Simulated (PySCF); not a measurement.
Gas-phase reaction: 2 Au2 + 2 NH2 = 4 AuH + N2

Method: PySCF energies plus ideal-gas RRHO corrections (1 bar). † marks an energy on the PBE0/def2-TZVP geometry and frequencies; other levels use their own. CCSD(T) freezes the core. Open shells (unrestricted): NH2 (multiplicity 2); the rest are closed-shell singlets. Au: scalar-relativistic def2 core potential, no spin-orbit coupling. CCSD(T) isn't extrapolated to the basis-set limit. Warning, large T1 diagnostic: AuH (CCSD(T)/def2-TZVPP†).

```
level                ΔH°(298 K), kJ
-------------------  --------------
BLYP/def2-TZVP†                   ?
CCSD(T)/def2-TZVPP†               ?
HF/def2-TZVP†                     ?
M06-2X/def2-TZVP†              -236
PBE/def2-SVP                   -297
PBE/def2-TZVP†                 -268
PBE0/def2-TZVP                 -208
r2SCAN/def2-TZVP†              -234
ωB97X-V/def2-TZVP†                ?
```

Task: Fill in the missing entries.

Result: 
- BLYP/def2-TZVP†, ΔH°(298 K), kJ: -274
- CCSD(T)/def2-TZVPP†, ΔH°(298 K), kJ: -276
- HF/def2-TZVP†, ΔH°(298 K), kJ: -45
- ωB97X-V/def2-TZVP†, ΔH°(298 K), kJ: -235
